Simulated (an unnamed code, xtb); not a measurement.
One start relaxed at several levels (xtb for GFN2-xTB, else the unnamed code in def2-TZVP; the unnamed code runs unrestricted): Al(Me)2(NH3), ligands placed rigidly round Al1: trigonal planar.

```xyz
13

Al    -0.0258     0.0228    -0.0067
C     -0.1337     1.5262    -1.3867
H      0.8503     1.9566    -1.6057
H     -0.7442     2.3575    -1.0220
H     -0.5664     1.2461    -2.3557
C     -1.6508    -0.4236     1.1456
H     -1.4519    -1.1249     1.9647
H     -2.4887    -0.8443     0.5739
H     -2.0468     0.4809     1.6183
N      1.8604    -1.1263     0.2395
H      1.5210    -2.0606     0.4490
H      2.4678    -0.8339     0.9972
H      2.4090    -1.1767    -0.6113
```
Charge 0, spin multiplicity 2.

Bonds are judged by distance (1.2 times the sum of covalent radii, 1.32 for bridging hydrogen, 1.5 where pieces are held stiffly; atoms across a flat four-ring of two O, N, S or halogen bridges, and doubly bridged s-block atoms, are not joined).

The multiplicity alone is fixed; the levels may sit in different spatial states.

| level | first stationary point | lowering from it (kcal/mol) | final structure | point group | Al–C bonds (Å) | Al–N bonds (Å) | C–H bonds (Å) | lowest mode (cm⁻¹) | rough cost (core-s, shared machine) |
|---|---|---|---|---|---|---|---|---|---|
| GFN2-xTB | minimum | 0.0 | same bonds, pyramidal, angles summing to 297° | Cs | 2.039 | 2.219 | 1.095 to 1.098 | 77 | - |
| PBE | minimum | 0.0 | same bonds, pyramidal, angles summing to 315° | Cs | 1.999 | 2.117 | 1.102 to 1.106 | 93 | 600 |
| PBE0 | minimum | 0.0 | same bonds, pyramidal, angles summing to 315° | Cs | 1.987 | 2.094 | 1.095 to 1.098 | 94 | 900 |

GFN2-xTB: This xTB method has no spin polarisation; the multiplicity only sets the occupations.
PBE, PBE0: At the end point <S²> = 0.75.
